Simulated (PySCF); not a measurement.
Gas-phase reaction: 5 C₂H₆ = 2 C₂H₃ (vinyl) + 6 CH₄

Energies from PySCF, thermal terms from the rigid-rotor harmonic-oscillator model, ideal gas at 1 bar. Table values come from the NASA 1993 polynomials. † marks an energy on the PBE0/def2-TZVP geometry and frequencies; other levels use their own. Open shells (unrestricted): C₂H₃ (vinyl) (multiplicity 2); the rest are closed-shell singlets. The table's entry may be an old estimate for C₂H₃ (vinyl) (not checked at source).

BLYP/def2-TZVP† gives ΔH°(298 K) = 475.1 kJ.

Q: What does PBE0/def2-TZVP give, and where does the table lie?

A: PBE0/def2-TZVP: 588.5 kJ. Table: 571.1 kJ.
